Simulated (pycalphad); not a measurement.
Computed with pycalphad from the COST 507 light-alloy database (1999), at 1 atm. These are 1990s assessments: newer ones move some temperatures and phases. Amounts are mole fractions of atoms.

Give the equilibrium state of Al-18.95Ti (at.%) at 487 °C.

AL3M_D022, fraction 0.756, with 25.0 Ti at.%; FCC_A1, fraction 0.244, with 0.24 Ti at.%.

Give the equilibrium state of Al-18.95Ti (at.%) at 1007 °C.


```
T = 1280.00 K, P = 101325 Pa, N = 1 mol of atoms
G = -80644 J/mol, H = 5054 J/mol, S = 66.95 J/(mol K)  (SER reference)
chemical potentials (J/mol): Al -64609, Ti -149227
phase             fraction      x(Al)      x(Ti)
AL3M_D022           0.7404     0.7499     0.2501
LIQUID              0.2596     0.9832     0.0168
```

Database names, with the compositions (at.%) that they take in these runs: AL3M_D022: Al 74 Ti 25. FCC_A1 is fcc.
